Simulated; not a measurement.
The volume per atom in a series of structures.

Cell A: Al2Cu (Fm-3m), 3 atoms in the cell; this is a structure built by hand that this text hasn't matched to a measured one; spin state with PBE: run without spin, k-point mesh 16×16×16 on the run's own vectors.
```xyz
3
Lattice="4.0890 0.0000 0.0000 0.0000 4.0890 0.0000 -2.0445 -2.0445 2.8919" Properties=species:S:1:pos:R:3 pbc="T T T"
Cu     0.0000     0.0000     0.0000
Al     0.0000     2.0445     1.4459
Al     2.0445     0.0000     1.4459
```

Cell B: Al2Cu (I4/mcm), 6 atoms in the cell; spin state with PBE: run without spin, k-point mesh 12×12×12 on the run's own vectors.
```
Al2Cu
1.0
    0.00000     0.00000     4.87318
   -3.03018     3.03018     2.43659
   -3.03018    -3.03018     2.43659
Al Cu
4 2
Direct
  0.15835   0.18331   0.50000
  0.84165   0.81669   0.50000
  0.34165   0.50000   0.81669
  0.65835   0.50000   0.18331
  0.75000   0.00000   0.00000
  0.25000   0.00000   0.00000
```

Plane-wave PAW calculations with the program, its default PAW set. Each column's cells are at rest at that level. The structures are the rest points that the relaxations reached, not proven lowest. The meshes named are those of the closing points.

Values (Å³):

```json
[
 {"cell": "A", "PBE": "16.12", "r2SCAN (own geometry)": "15.71"},
 {"cell": "B", "PBE": "14.92", "r2SCAN (own geometry)": "14.40"}
]
```

With PBE the value of A exceeds that of B by 1.2 Å³. With r2SCAN (own geometry) the value of A exceeds that of B by 1.31 Å³.
